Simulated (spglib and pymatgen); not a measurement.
**Nb2(PO4)3: one structure**

A powder of Nb$_{2}$(PO$_{4}$)$_{3}$ is trigonal.

Simulated powder pattern, Cu Kα, λ = 1.54184 Å (kinematic, ideal powder, no thermal factors, no anomalous dispersion; the 18 strongest lines at most, above 1 %, up to 2θ = 90°):

| 2θ (°) | I/Imax (%) |
|---|---|
| 14.11 | 45 |
| 19.86 | 100 |
| 20.14 | 67 |
| 23.53 | 71 |
| 28.43 | 65 |
| 31.26 | 10 |
| 31.69 | 42 |
| 35.09 | 29 |
| 35.26 | 27 |
| 45.49 | 19 |
| 45.90 | 19 |
| 48.13 | 14 |
| 52.19 | 20 |
| 54.64 | 11 |
| 55.00 | 16 |
| 55.12 | 22 |
| 60.61 | 13 |
| 70.80 | 11 |

Q: Index the lines and give the lattice centring and cell parameters.

A: Centring R, a = b = 8.816 Å, c = 22.062 Å, α = β = 90.00°, γ = 120.00°. Lines: 14.11° (0 1 -1 2), 19.86° (1 0 -1 4), 20.14° (1 1 -2 0), 23.53° (1 1 -2 3), 28.43° (0 2 -2 4), 31.26° (2 1 -3 1), 31.69° (1 1 -2 6), 35.09° (2 1 -3 4), 35.26° (3 0 -3 0), 45.49° (1 2 -3 8), 45.90° (1 3 -4 4), 48.13° (2 2 -4 6), 52.19° (2 1 -3 10), 54.64° (3 1 -4 8), 55.00° (3 2 -5 4), 55.12° (4 1 -5 0), 60.61° (1 3 -4 10), 70.80° (5 1 -6 4). The structure behind the pattern has space group R-3c, hexagonal axes (No. 167); the lines alone need not fix it.

Structure: Materials Project mp-17242, relaxed with DFT. (spglib and pymatgen; tolerance 0.01 Å.)
